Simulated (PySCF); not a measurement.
Gas-phase reaction: 3 SiO(OH)₂ ⇌ (H₂SiO)₃ + 3 O₂

Computed with PySCF and rigid-rotor harmonic-oscillator thermochemistry at 1 bar. † marks an energy on the PBE0/def2-TZVP geometry and frequencies; other levels use their own. MP2 freezes the core. Open shells (unrestricted): O₂ (multiplicity 3); the rest are closed-shell singlets. SiO(OH)₂, (H₂SiO)₃: computed as isolated molecules; such fragments, hydroxides, amides, oligomers or adducts are transient or little studied in the gas. MP2 isn't extrapolated to the basis-set limit; its ΔH°(298 K) is 1043.2 kJ in def2-SVP and 1283.1 kJ in def2-TZVPP. The harmonic model lacks anharmonicity and excited electronic states, which grow with temperature; levels with a mode under 35 cm⁻¹ are left out. Internal rotation in SiO(OH)₂ is treated as a harmonic vibration of one conformer, which makes the entropy rough. Soft modes under 120 cm⁻¹ make the harmonic entropy rough for (H₂SiO)₃.

ΔH° and ΔS° at 298 K: MP2/def2-SVP† 1043 kJ, 91 J/K; PBE0/def2-SVP† 932 kJ, 91 J/K; PBE0/def2-TZVP 1079 kJ, 91 J/K; ωB97M-V/def2-TZVP† 1149 kJ, 91 J/K; ωB97X-V/def2-TZVP† 1058 kJ, 91 J/K.

Q: With the heat capacities included, give log10 K (1 bar) at 1000, 1200, 1600, 2000, 2500 K from MP2/def2-SVP†, PBE0/def2-SVP†, PBE0/def2-TZVP, ωB97M-V/def2-TZVP†, ωB97X-V/def2-TZVP†.

A: 
```tsv
T (K)	MP2/def2-SVP†	PBE0/def2-SVP†	PBE0/def2-TZVP	ωB97M-V/def2-TZVP†	ωB97X-V/def2-TZVP†
1000	-50.0	-44.2	-51.9	-55.5	-50.8
1200	-40.9	-36.1	-42.5	-45.5	-41.6
1600	-29.6	-25.9	-30.7	-33.0	-30.1
2000	-22.7	-19.8	-23.7	-25.5	-23.1
2500	-17.3	-14.9	-18.0	-19.5	-17.6
```
